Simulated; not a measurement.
# Li on Ru(0001): change of the work function

How does Li on the hcp site change the work function of Ru(0001) as the layer fills?

Calculated with an electronic-structure code; plane-wave DFT, PBE, built-in PAW.

This is a report of a sequence of runs, with most program output left out.

## (1) Set-up

The cell holds 4 atoms: 4 Ru. Its edges and angles: a = 2.700 Å, b = 2.700 Å, c = 24.415 Å, α = 90.0°, β = 90.0°, γ = 60.0°. Vacuum lies along c.

## (2) The clean slab

The bare slab comes first, as the zero from which every change is counted. The two lowest layers are held at bulk places and the upper ones relax. The dipole correction removes the false field that a one-sided slab makes across the periodic vacuum, so each face gets a flat vacuum level of its own.

File input.yaml:

```yaml
crystal:
  lattice:
    - [2.7, 0.0, 0.0]
    - [1.35, 2.3382685902, 0.0]
    - [0.0, 0.0, 24.4152]
  atoms:
    - { symbol: Ru, position: [0.6666666667, 0.6666666667, 0.3686228251] }
    - { symbol: Ru, position: [0.0, 0.0, 0.4562076084] }
    - { symbol: Ru, position: [0.6666666667, 0.6666666667, 0.5437923916] }
    - { symbol: Ru, position: [0.0, 0.0, 0.6313771749] }
kpoints:
  mp_grid: { grid: [13, 13, 1] }
hamiltonian:
  xc: pbe
scf:
  occupations: { method: fermi_dirac, width: 0.1 }
  convergence: { dr2_threshold: 1.0e-08 }
efield:
  axis: 3
  dipole_correction: true
  ramp_position: 0.97
  ramp_width: 0.06
relax:
  f_tol: 0.02
  max_steps: 60
  constraints: [{ sites: [0, 1] }]
output:
  write_potential: true
  write_density: true
  volumetric_format: npy
```

Run with:

```sh
> dft run input.yaml --threads 4 --pin off --max-ram 12288MiB --backend cpu --events-out ev --progress --plain --runs-dir out
```

Run time: 8.9 s. Hardware: 4 threads of Arm Neoverse V2, shared host; peak memory 0.44 GiB; 34 s of CPU time.

The steps of the relaxation:

| step | energy less that of the first step (eV) | largest force component (eV/Å) |
| --- | --- | --- |
| 1 | 0.0000 | 0.5687 |
| 2 | -0.0124 | 0.2629 |
| 3 | -0.0158 | 0.0160 |

Forces are held to the 6 operations that the run works with; a distortion that breaks them can't arise in this run.

The atoms that moved most (Å):

| atom | dx | dy | dz | length |
| --- | --- | --- | --- | --- |
| Ru4 | 0.000 | 0.000 | -0.038 | 0.038 |
| Ru3 | 0.000 | 0.000 | 0.021 | 0.021 |

Numbers from this step:

```
energy at zero smearing        : -23512.6519 eV
work function, upper face      : 5.030 eV
work function, lower face      : 5.061 eV
dipole along the normal        : 0.001092 e·Å
step between the vacuum levels : -0.03130 eV
```

Running mean over 2.138 Å of the planar mean; the ramp of the sawtooth is left out. The electron's electrostatic potential energy less the Fermi level by z:

z (Å), electron's electrostatic potential energy less the Fermi level (eV) and a bar from the least value:
```
      3.0        5.1 ##############################
      3.5        5.1 ##############################
      4.0        5.1 ##############################
      4.5        5.1 ##############################
      5.0        5.1 ##############################
      5.5        5.0 ##############################
      6.0        5.0 ##############################
      6.5        4.7 ##############################
      7.0        3.9 ############################
      7.5        0.7 ########################
      8.0       -6.3 #############
      8.5      -12.4 #####
      9.0      -14.3 ##
      9.5      -14.5 #
     10.0      -14.7 #
     10.5      -14.7 #
     11.0      -14.8 #
     11.5      -14.8 #
     12.0      -14.6 #
     12.5      -14.6 #
     13.0      -14.9 #
     13.5      -15.0 #
     14.0      -15.5 
     14.5      -15.5 
     15.0      -14.9 #
     15.5      -14.2 ##
     16.0      -11.4 ######
     16.5       -4.4 ################
     17.0        1.9 #########################
     17.5        4.2 #############################
     18.0        4.8 ##############################
     18.5        5.0 ##############################
     19.0        5.0 ##############################
     19.5        5.0 ##############################
     20.0        5.0 ##############################
     20.5        5.0 ##############################
     21.0        5.0 ##############################
```

The relaxation took 3 steps and lowered the energy by 0.016 eV; the largest force on the free atoms ends at 0.016 eV/Å.

The work function of the upper face is 5.03 eV.

## (3) Adsorbate added, k-mesh 7×7×1, coverage 0.25 ML

System of this step: Li/Ru(0001). The cell holds 17 atoms: 16 Ru and 1 Li. Cell: a = 5.400 Å, b = 5.400 Å, c = 26.795 Å, α = 90.0°, β = 90.0°, γ = 60.0°. Vacuum lies along c.

The clean slab as it ended is repeated in the plane and the adsorbate is set on one face; the cell's size fixes the coverage, and the k-mesh shrinks with it to keep the sampling density about even. Adsorbate and upper layers relax, since the dipole depends on the height.

File input.yaml:

```yaml
crystal:
  lattice:
    - [5.4, 0.0, 0.0]
    - [2.7, 4.6765371804, 0.0]
    - [0.0, 0.0, 26.795282744]
  atoms:
    - { symbol: Ru, position: [0.3333333333, 0.3333333333, 0.3358800161] }
    - { symbol: Ru, position: [0.0, 0.0, 0.415685108] }
    - { symbol: Ru, position: [0.3333333333, 0.3333333333, 0.4962675037] }
    - { symbol: Ru, position: [0.0, 0.0, 0.5738770942] }
    - { symbol: Ru, position: [0.3333333333, 0.8333333333, 0.3358800161] }
    - { symbol: Ru, position: [0.0, 0.5, 0.415685108] }
    - { symbol: Ru, position: [0.3333333333, 0.8333333333, 0.4962675037] }
    - { symbol: Ru, position: [0.0, 0.5, 0.5738770942] }
    - { symbol: Ru, position: [0.8333333333, 0.3333333333, 0.3358800161] }
    - { symbol: Ru, position: [0.5, 0.0, 0.415685108] }
    - { symbol: Ru, position: [0.8333333333, 0.3333333333, 0.4962675037] }
    - { symbol: Ru, position: [0.5, 0.0, 0.5738770942] }
    - { symbol: Ru, position: [0.8333333333, 0.8333333333, 0.3358800161] }
    - { symbol: Ru, position: [0.5, 0.5, 0.415685108] }
    - { symbol: Ru, position: [0.8333333333, 0.8333333333, 0.4962675037] }
    - { symbol: Ru, position: [0.5, 0.5, 0.5738770942] }
    - { symbol: Li, position: [0.3333333333, 0.3333333333, 0.6641199839] }
kpoints:
  mp_grid: { grid: [7, 7, 1] }
hamiltonian:
  xc: pbe
scf:
  occupations: { method: fermi_dirac, width: 0.1 }
  convergence: { dr2_threshold: 1.0e-08 }
efield:
  axis: 3
  dipole_correction: true
  ramp_position: 0.97
  ramp_width: 0.06
relax:
  f_tol: 0.02
  max_steps: 60
  constraints: [{ sites: [0, 1, 4, 5, 8, 9, 12, 13] }]
output:
  bader: true
  dos: { projected: true, e_range: [-8, 4] }
  write_potential: true
  write_density: true
  volumetric_format: npy
  elf: true
```

Run time: 2.2 min. Hardware: 4 threads; peak memory 2.6 GiB; 8.3 min of CPU time.

Step by step:

| step | energy less that of the first step (eV) | largest force component (eV/Å) |
| --- | --- | --- |
| 1 | 0.0000 | 0.6338 |
| 2 | -0.0886 | 0.1281 |
| 3 | -0.0934 | 0.0768 |
| 4 | -0.0950 | 0.0170 |

Forces are held to the 6 operations that the run works with; a distortion that breaks them can't arise in this run.

The atoms that moved most (Å):

| atom | dx | dy | dz | length |
| --- | --- | --- | --- | --- |
| Li17 | 0.000 | 0.000 | -0.244 | 0.244 |
| Ru4 | 0.000 | 0.000 | 0.028 | 0.028 |
| Ru16 | 0.021 | 0.012 | 0.005 | 0.025 |
| Ru8 | -0.021 | 0.012 | 0.005 | 0.025 |
| Ru12 | 0.000 | -0.024 | 0.005 | 0.025 |
| Ru15 | 0.003 | 0.002 | -0.009 | 0.010 |
| Ru11 | 0.000 | -0.003 | -0.009 | 0.010 |
| Ru7 | -0.003 | 0.002 | -0.009 | 0.010 |

Final coordinates:

```xyz
17
Lattice="5.4000 0.0000 0.0000 2.7000 4.6765 0.0000 0.0000 0.0000 26.7953" Properties=species:S:1:pos:R:3
Ru    2.7000    1.5588    9.0000
Ru    0.0000    0.0000   11.1384
Ru    2.7000    1.5588   13.3075
Ru    0.0000    0.0000   15.4052
Ru    4.0500    3.8971    9.0000
Ru    1.3500    2.3383   11.1384
Ru    4.0471    3.8988   13.2882
Ru    1.3291    2.3504   15.3821
Ru    5.4000    1.5588    9.0000
Ru    2.7000    0.0000   11.1384
Ru    5.4000    1.5555   13.2882
Ru    2.7000   -0.0242   15.3821
Ru    6.7500    3.8971    9.0000
Ru    4.0500    2.3383   11.1384
Ru    6.7529    3.8988   13.2882
Ru    4.0709    2.3504   15.3821
Li    2.7000    1.5588   17.5513
```

Numbers from this step:

- energy at zero smearing: -94256.1378 eV
- work function, upper face: 2.353 eV
- work function, lower face: 5.074 eV
- dipole along the normal: 0.3797 e·Å
- step between the vacuum levels: -2.721 eV

Running mean over 2.138 Å of the planar mean; the ramp of the sawtooth is left out. Table of electron's electrostatic potential energy less the Fermi level by z:

| z (Å) | electron's electrostatic potential energy less the Fermi level (eV) |
| --- | --- |
| 4 | 5.07 |
| 5 | 5.07 |
| 6 | 4.98 |
| 7 | 3.96 |
| 8 | -6.28 |
| 9 | -14.3 |
| 10 | -14.7 |
| 11 | -14.8 |
| 12 | -14.7 |
| 13 | -14.8 |
| 14 | -15.3 |
| 15 | -14.8 |
| 16 | -11.6 |
| 17 | 0.0554 |
| 18 | 1.79 |
| 19 | 2.13 |
| 20 | 2.32 |
| 21 | 2.35 |
| 22 | 2.35 |
| 23 | 2.35 |

The density of states has structure finer than the step of the table below, so its rows give means over 0.25 eV, whole bins alone (the curve runs from -8 to 1.98 eV). Peaks (eV: height): -4.540: 37.9, -4.090: 37.0, -2.200: 44.6, -2.080: 39.1, -1.500: 40.5, 0.930: 36.1, 1.440: 36.5.

Density of states against energy, zero at the Fermi level; means over each step:

| energy (eV) | density of states (states/eV a cell) |
| --- | --- |
| -7.75 | 0 |
| -7.50 | 0.277 |
| -7.25 | 0.856 |
| -7.00 | 0.928 |
| -6.75 | 0.961 |
| -6.50 | 1.09 |
| -6.25 | 2.01 |
| -6.00 | 7.07 |
| -5.75 | 17.4 |
| -5.50 | 18.2 |
| -5.25 | 23.2 |
| -5.00 | 18.9 |
| -4.75 | 14.8 |
| -4.50 | 25.4 |
| -4.25 | 21.3 |
| -4.00 | 17.9 |
| -3.75 | 17.1 |
| -3.50 | 16.1 |
| -3.25 | 11.0 |
| -3.00 | 21.0 |
| -2.75 | 28.2 |
| -2.50 | 20.1 |
| -2.25 | 29.5 |
| -2.00 | 34.1 |
| -1.75 | 28.9 |
| -1.50 | 28.2 |
| -1.25 | 22.0 |
| -1.00 | 16.6 |
| -0.75 | 13.9 |
| -0.50 | 17.7 |
| -0.25 | 20.7 |
| 0.00 | 18.2 |
| 0.25 | 17.3 |
| 0.50 | 21.5 |
| 0.75 | 16.6 |
| 1.00 | 30.4 |
| 1.25 | 27.1 |
| 1.50 | 28.6 |
| 1.75 | 15.6 |

Projected DOS per atom over height of the atomic layer and energy from the Fermi level. Layers: Ru4 Ru4 Ru4 Ru4 Li from below.

Ten even steps from '0' (0.00 states/eV) to '9' (2.35 states/eV), each cell a mean:
```
33333
58851
65560
54450
63350
63350
53340
75570
96690
75580
67670
34440
44440
56650
55550
36640
27830
03410
00000
00000
00000
00000
```
Columns: height of the atomic layer (Å) from 9 to 17.6; rows upwards: energy from the Fermi level (eV) from -7.96 to 1.95.

ELF in the ca plane at fractional y = 0.333, with atoms of Ru and Li within 0.2 Å of it. It is the smooth field of the valence electrons, not physical close to the nuclei.

Values in units of 1e-1, 8 rows by 16 columns, each cell a mean:
```
5.7 4.1 2.6 2.7 4.9 4.8 2.7 2.8 3.0 2.2 0.9 0.2 0.0 0.0 0.0 0.0
5.4 4.4 2.8 2.8 5.0 5.0 2.8 3.2 3.1 2.0 0.8 0.2 0.0 0.0 0.0 0.0
3.8 2.9 2.9 2.8 3.3 3.3 2.8 2.9 2.8 2.9 1.2 0.2 0.0 0.0 0.0 0.0
3.0 2.6 3.4 2.8 2.9 2.8 2.9 3.3 3.0 1.3 0.7 0.2 0.0 0.0 0.0 0.0
5.7 4.0 2.7 2.7 4.8 4.8 2.7 3.1 2.4 4.9 0.1 0.1 0.0 0.0 0.0 0.0
5.4 4.4 2.8 2.8 5.0 5.0 2.8 3.5 2.9 7.9 0.1 0.1 0.0 0.0 0.0 0.0
3.8 3.0 2.9 2.7 3.3 3.3 2.8 2.9 2.6 0.7 0.3 0.2 0.0 0.0 0.0 0.0
2.9 2.6 3.4 2.8 2.8 2.8 3.0 3.3 2.9 2.9 1.2 0.2 0.0 0.0 0.0 0.0
```
Columns run along c (16.0 Å, from fractional 0.32 to 0.91 of the cell), rows up along a (5.4 Å). Atoms in or near the plane, at fractional coordinates: Ru at (0.34, 0.33), Ru at (0.50, 0.33), Ru at (0.34, 0.83), Ru at (0.50, 0.83), Li at (0.66, 0.33).

Valence density in the ca plane at fractional y = 0.333, with atoms of Ru and Li within 0.2 Å of it. It is the smooth field of the valence electrons, not physical close to the nuclei.

Values in units of 1e0 e/Å³, 8 rows by 16 columns, each cell a mean:
```
5.2 1.8 0.4 0.4 3.6 3.5 0.4 0.4 0.1 0.0 0.0 0.0 0.0 0.0 0.0 0.0
7.3 2.6 0.3 0.4 5.1 4.9 0.4 0.3 0.1 0.0 0.0 0.0 0.0 0.0 0.0 0.0
1.4 0.6 0.8 0.6 1.0 1.0 0.6 0.7 0.1 0.0 0.0 0.0 0.0 0.0 0.0 0.0
0.6 0.4 1.1 0.7 0.5 0.5 0.7 0.9 0.1 0.0 0.0 0.0 0.0 0.0 0.0 0.0
5.1 1.8 0.4 0.4 3.5 3.6 0.4 0.3 0.3 1.3 0.0 0.0 0.0 0.0 0.0 0.0
7.3 2.6 0.3 0.4 4.9 5.1 0.4 0.3 0.6 3.0 0.0 0.0 0.0 0.0 0.0 0.0
1.4 0.6 0.8 0.6 1.0 1.0 0.6 0.7 0.1 0.1 0.0 0.0 0.0 0.0 0.0 0.0
0.5 0.4 1.1 0.7 0.5 0.5 0.8 1.0 0.1 0.0 0.0 0.0 0.0 0.0 0.0 0.0
```
Columns run along c (16.0 Å, from fractional 0.32 to 0.91 of the cell), rows up along a (5.4 Å). Atoms in or near the plane, at fractional coordinates: Ru at (0.34, 0.33), Ru at (0.50, 0.33), Ru at (0.34, 0.83), Ru at (0.50, 0.83), Li at (0.66, 0.33).

Electrostatic potential energy in the ca plane at fractional y = 0.333, with atoms of Ru and Li within 0.2 Å of it. With pseudopotentials it is smooth inside the atoms' cores, unlike the true potential.

Ten even steps from '0' (-84 eV) to '9' (9 eV), each cell a mean:
```
53368998899852379998999999999999999999999999
20027999999610048999999999999999999999999999
10027999999610038999999999999999999999999999
52258998999842369999999999999999999999999999
87789987789987789987899999999999999999999999
99999976689999999876789999999999999999999999
88889987789988899987899999999999999999999999
53368998899853369998999987899999999999999999
20037999999610038999999865689999999999999999
10027999999610038999999865689999999999999999
52258998999842268999999987899999999999999999
87789987789987789987899999999999999999999999
99999976689999999876789999999999999999999999
88899987789988899977799999999999999999999999
```
Columns run along c (16.0 Å, from fractional 0.32 to 0.91 of the cell; values clipped at the 3rd and 97th percentile), rows up along a (5.4 Å). Atoms in or near the plane, at fractional coordinates: Ru at (0.34, 0.33), Ru at (0.50, 0.33), Ru at (0.34, 0.83), Ru at (0.50, 0.83), Li at (0.66, 0.33).

The relaxation took 4 steps and lowered the energy by 0.095 eV; the largest force on the free atoms ends at 0.017 eV/Å.

By hand: a sheet of dipoles makes a step −p/(ε₀A) in the electron's potential. With e/ε₀ = 180.95 V·Å, p = 0.3797 e·Å and A = 25.25 Å², that is −180.95 × (0.3797) / 25.25 = -2.721 eV, and the two vacuum levels of the run differ by -2.721 eV.

The covered face has 2.35 eV, -2.68 eV against the clean one; the bare back face has moved by +0.01 eV, a measure of how thin the slab is.

## (4) The covered slab, k-mesh 7×7×1, coverage 0.5 ML

System of this step: Li/Ru(0001). The cell holds 18 atoms: 16 Ru and 2 Li. Cell: a = 5.400 Å, b = 5.400 Å, c = 26.795 Å, α = 90.0°, β = 90.0°, γ = 60.0°. Vacuum lies along c.

Another coverage, to see how the dipoles act on each other as their distance changes.

Edit input.yaml of step 3 so:

```diff
@@ -23,2 +23,3 @@
     - { symbol: Li, position: [0.3333333333, 0.3333333333, 0.6641199839] }
+    - { symbol: Li, position: [0.8333333333, 0.3333333333, 0.6641199839] }
 kpoints:
@@ -45,2 +46 @@
   volumetric_format: npy
-  elf: true
```

The job ended after 5.9 min (4 threads; peak memory 3.1 GiB).

The steps of the relaxation:

| step | energy less that of the first step (eV) | largest force component (eV/Å) |
| --- | --- | --- |
| 1 | 0.0000 | 0.6089 |
| 2 | -0.1922 | 0.1829 |
| 3 | -0.2211 | 0.0990 |
| 4 | -0.2271 | 0.0403 |
| 5 | -0.2289 | 0.0101 |
| 6 | -0.2290 | 0.0069 |

Forces are held to the 4 operations that the run works with; a distortion that breaks them can't arise in this run.

The atoms that moved most (Å):

| atom | dx | dy | dz | length |
| --- | --- | --- | --- | --- |
| Li18 | 0.000 | 0.224 | -0.284 | 0.362 |
| Li17 | 0.000 | 0.224 | -0.284 | 0.362 |
| Ru4 | 0.000 | -0.029 | 0.029 | 0.041 |
| Ru12 | 0.000 | -0.029 | 0.029 | 0.041 |
| Ru16 | 0.000 | 0.018 | -0.005 | 0.019 |
| Ru8 | 0.000 | 0.018 | -0.005 | 0.019 |
| Ru7 | 0.000 | 0.006 | -0.012 | 0.013 |
| Ru15 | 0.000 | 0.006 | -0.012 | 0.013 |

The relaxed structure:

```
Ru Li
1.0
     5.40000    0.00000    0.00000
     2.70000    4.67654    0.00000
     0.00000    0.00000   26.79528
Ru Li
16 2
Direct
  0.33333 0.33333 0.33588
  0.00000 0.00000 0.41569
  0.33369 0.33262 0.49627
  0.00311 0.99379 0.57496
  0.33333 0.83333 0.33588
  0.00000 0.50000 0.41569
  0.33272 0.83455 0.49582
  0.99808 0.50383 0.57368
  0.83333 0.33333 0.33588
  0.50000 0.00000 0.41569
  0.83369 0.33262 0.49627
  0.50311 0.99379 0.57496
  0.83333 0.83333 0.33588
  0.50000 0.50000 0.41569
  0.83272 0.83455 0.49582
  0.49808 0.50383 0.57368
  0.30941 0.38118 0.65352
  0.80941 0.38118 0.65352
```

Numbers from this step:

```yaml
energy_at_zero_smearing: -94461.1935 eV
work_function_upper_face: 2.320 eV
work_function_lower_face: 5.063 eV
dipole_along_the_normal: 0.3829 e·Å
step_between_the_vacuum_levels: -2.743 eV
```

The density of states has structure finer than the step of the table below, so its rows give means over 0.25 eV, whole bins alone (the curve runs from -8 to 1.98 eV). Peaks (eV: height): -4.120: 44.3, -3.490: 42.2, -2.680: 39.7, -2.200: 38.8, -2.020: 42.4, -1.470: 39.3, 0.900: 36.3.

The density of states by energy, zero at the Fermi level; means over each step:

| energy (eV) | density of states (states/eV a cell) |
| --- | --- |
| -7.75 | 0 |
| -7.50 | 0.310 |
| -7.25 | 0.859 |
| -7.00 | 0.929 |
| -6.75 | 0.961 |
| -6.50 | 1.09 |
| -6.25 | 2.05 |
| -6.00 | 7.22 |
| -5.75 | 17.4 |
| -5.50 | 18.3 |
| -5.25 | 23.0 |
| -5.00 | 19.4 |
| -4.75 | 14.8 |
| -4.50 | 25.3 |
| -4.25 | 22.6 |
| -4.00 | 18.7 |
| -3.75 | 17.0 |
| -3.50 | 20.8 |
| -3.25 | 13.8 |
| -3.00 | 21.2 |
| -2.75 | 30.3 |
| -2.50 | 20.3 |
| -2.25 | 27.2 |
| -2.00 | 34.4 |
| -1.75 | 29.4 |
| -1.50 | 26.4 |
| -1.25 | 23.3 |
| -1.00 | 15.9 |
| -0.75 | 13.5 |
| -0.50 | 21.9 |
| -0.25 | 20.7 |
| 0.00 | 18.6 |
| 0.25 | 18.9 |
| 0.50 | 21.6 |
| 0.75 | 17.4 |
| 1.00 | 29.2 |
| 1.25 | 28.8 |
| 1.50 | 26.5 |
| 1.75 | 15.0 |

Projected DOS per atom over height of the atomic layer and energy from the Fermi level. Layers: Ru4 Ru4 Ru4 Ru4 Li2 from below.

Ten even steps from '_' (0.00 states/eV) to '@' (2.37 states/eV), each cell a mean:
```
--------..
**%%%%++..
**++++++..
++====++..
**----++__
**----++__
++----==..
##++++##__
@@****@@__
##++++%%__
******##__
--======__
========__
==**++++__
++++++++__
--****==__
::####--__
__--==..__
__________
__________
__________
__________
```
Columns: height of the atomic layer (Å) from 9 to 17.5; rows upwards: energy from the Fermi level (eV) from -7.96 to 1.95.

The relaxation took 6 steps and lowered the energy by 0.23 eV; the largest force on the free atoms ends at 0.0069 eV/Å.

The covered face has 2.32 eV, -2.71 eV against the clean one; the bare back face has moved by +0.00 eV, a measure of how thin the slab is.

## (5) The covered slab, k-mesh 13×13×1, coverage 1 ML

System of this step: Li/Ru(0001). The cell holds 5 atoms: 4 Ru and 1 Li. Cell: a = 2.700 Å, b = 2.700 Å, c = 26.795 Å, α = 90.0°, β = 90.0°, γ = 60.0°. Vacuum lies along c.

input.yaml, the sections that differ from step 4:

```yaml
crystal:
  lattice:
    - [2.7, 0.0, 0.0]
    - [1.35, 2.3382685902, 0.0]
    - [0.0, 0.0, 26.795282744]
  atoms:
    - { symbol: Ru, position: [0.6666666667, 0.6666666667, 0.3358800161] }
    - { symbol: Ru, position: [0.0, 0.0, 0.415685108] }
    - { symbol: Ru, position: [0.6666666667, 0.6666666667, 0.4962675037] }
    - { symbol: Ru, position: [0.0, 0.0, 0.5738770942] }
    - { symbol: Li, position: [0.6666666667, 0.6666666667, 0.6641199839] }
kpoints:
  mp_grid: { grid: [13, 13, 1] }
relax:
  f_tol: 0.02
  max_steps: 60
  constraints: [{ sites: [0, 1] }]
output:
  bader: true
  write_potential: true
  write_density: true
  volumetric_format: npy
# hamiltonian, scf, efield: as in step 4
```

Elapsed: 23 s, on 4 threads; peak memory 0.47 GiB.

Relaxation path:

| step | energy less that of the first step (eV) | largest force component (eV/Å) |
| --- | --- | --- |
| 1 | 0.0000 | 0.6011 |
| 2 | -0.0549 | 0.2762 |
| 3 | -0.0621 | 0.0473 |
| 4 | -0.0625 | 0.0038 |

Forces are held to the 6 operations that the run works with; a distortion that breaks them can't arise in this run.

The atoms that moved most (Å):

| atom | dx | dy | dz | length |
| --- | --- | --- | --- | --- |
| Li5 | 0.000 | 0.000 | -0.226 | 0.226 |
| Ru4 | 0.000 | 0.000 | 0.016 | 0.016 |
| Ru3 | 0.000 | 0.000 | -0.010 | 0.010 |

The relaxation took 4 steps and lowered the energy by 0.063 eV; the largest force on the free atoms ends at 0.0038 eV/Å.

The covered face has 3.70 eV, -1.33 eV against the clean one; the bare back face has moved by +0.02 eV, a measure of how thin the slab is.

## (6) Work function against coverage

This step: plane-wave DFT, PBE, built-in PAW; work function against coverage.

The runs are now put side by side.

Numbers from this step:

* work function of the clean face: 5.030 eV
* largest change of the work function: -2.710 eV

Work function of the covered face against coverage:

| coverage (adsorbates/nm²) | work function of the covered face (eV) |
| --- | --- |
| 0.00 | 5.03 |
| 3.96 | 2.35 |
| 7.92 | 2.32 |
| 15.84 | 3.70 |

The dipole per adsorbate comes from the change of the cell's dipole. Coverage, by row:

| coverage (1/nm²) | coverage (ML) | work function (eV) | change (eV) | dipole per adsorbate, positive end outwards (debye) | mean height of the added atoms over the highest substrate atom (Å) |
| --- | --- | --- | --- | --- | --- |
| 3.96 | 0.25 | 2.353 | -2.677 | 1.803 | 2.146 |
| 7.92 | 0.5 | 2.32 | -2.71 | 0.909 | 2.105 |
| 15.84 | 1 | 3.7 | -1.33 | 0.226 | 2.176 |

(Continued in part 2 of 2.)

[Logs are printed without paths, hosts, clocks, repeated set-up lines and the standing remarks that a program may print on its own settings, such as how far it seeks lower states.]

[Hosts, paths, dates, database ids (printed as entryN), source tags and the programs' standing remarks are cut or masked in the printed files.]

[Maps of the electrostatic potential energy from the program leave out the sawtooth potential of an applied field or a dipole correction, so their vacuum need not be flat; planar profiles and work functions include it.]

[The density of states shown here was stored with 400 of the rows of the run's finer table, so its peaks can read low, often by over a quarter, or be missed, and its means over a window can be off by a tenth or more.]
